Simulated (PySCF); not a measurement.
Gas-phase reaction: Cu2 + I2 ⇌ 2 CuI

Method: PySCF energies plus ideal-gas RRHO corrections (1 bar). † marks an energy on the PBE0/def2-TZVP geometry and frequencies. MP2 freezes the core. All species are closed-shell singlets. B3LYP is the form with VWN-RPA correlation. I: scalar-relativistic def2 core potential, no spin-orbit coupling. Cu: all electrons, no relativistic terms. MP2 isn't extrapolated to the basis-set limit; its ΔH°(298 K) is -279.6 kJ in def2-SVP and -239.2 kJ in def2-TZVPP. The harmonic model lacks anharmonicity and excited electronic states, which grow with temperature; levels with a mode under 35 cm⁻¹ are left out.

ΔH° and ΔS° at 298 K: B3LYP/def2-TZVP† -182 kJ, 10 J/K; BLYP/def2-TZVP† -154 kJ, 10 J/K; MP2/def2-SVP† -280 kJ, 10 J/K; r2SCAN/def2-TZVP† -203 kJ, 10 J/K; LDA/def2-TZVP† -175 kJ, 10 J/K.

Question: With the heat capacities included, give log10 K (1 bar) at 500, 800, 1200, 1600, 2000 K from B3LYP/def2-TZVP†, BLYP/def2-TZVP†, MP2/def2-SVP†, r2SCAN/def2-TZVP†, LDA/def2-TZVP†.

Answer: 
| T (K) | B3LYP/def2-TZVP† | BLYP/def2-TZVP† | MP2/def2-SVP† | r2SCAN/def2-TZVP† | LDA/def2-TZVP† |
|---|---|---|---|---|---|
| 500 | 19.5 | 16.5 | 29.7 | 21.7 | 18.8 |
| 800 | 12.4 | 10.5 | 18.8 | 13.7 | 11.9 |
| 1200 | 8.4 | 7.2 | 12.7 | 9.3 | 8.1 |
| 1600 | 6.4 | 5.5 | 9.6 | 7.1 | 6.2 |
| 2000 | 5.3 | 4.5 | 7.8 | 5.8 | 5.1 |
